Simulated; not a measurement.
Sensitivity of a calculation on HfAs (P-6m2, 2 atoms in the cell) to its settings

```xyz
2
Lattice="3.6762 0.0000 0.0000 -1.8381 3.1837 0.0000 0.0000 0.0000 3.5878" Properties=species:S:1:pos:R:3 pbc="T T T"
Hf     0.0000     0.0000     0.0000
As     1.8381     1.0612     1.7939
```

Base run A: the program with PBEsol, default PAW files made with PBE, self-consistent single point.

Its settings: basis.ecutwfc = 420 eV; kpoints.mp_grid.grid = 7 7 6; hamiltonian.xc = pbesol; hamiltonian.pseudopotentials = {kind: paw} (the program's default PAW files); scf.occupations.method = gaussian; scf.occupations.width = 0.2 eV.

The starting cell was generated: these elements placed on a structure prototype, without a prior relaxation; it need not be a known phase or ordering of this composition. In the base run, with a pressure of about -8 GPa the cell is away from its equilibrium volume at this level. The program's pressure includes its estimate of the finite-basis (Pulay) stress.

ΔF is the free energy per atom less that of run A. 

```tsv
run	change	ΔF (meV/atom)	pressure (GPa)	k-points	valence electrons
A	base	0.00	-8.42	32	41
B	2 x 2 x 2 supercell, mesh divided and rounded up; kpoints.mp_grid.grid: 7 7 6 → 4 4 3	0.15	-8.43	8	328
C	scf.convergence.dr2_threshold: default (1e-07 eV) → 1e-06 eV	0.00	-8.42	32	41
D	kpoints.mp_grid.shift: default → 0 0 0.5	0.09	-8.46	24	41
E	scf.mixing.preconditioner: default (the program chose Kerker) → kerker; scf.mixing.q_tf: default → 3	0.00	-8.42	32	41
F	scf.mixing.algorithm: default (the program chose MSR1) → msr1	0.00	-8.42	32	41
G	scf.mixing.algorithm: default (the program chose MSR1) → broyden; scf.mixing.beta: default → 0.02	0.00	-8.42	32	41
```

Run F against A: The free energy is nearly the same (within 1 meV/atom) and the pressure stays at -8.42 GPa.

Keys are those of the program.
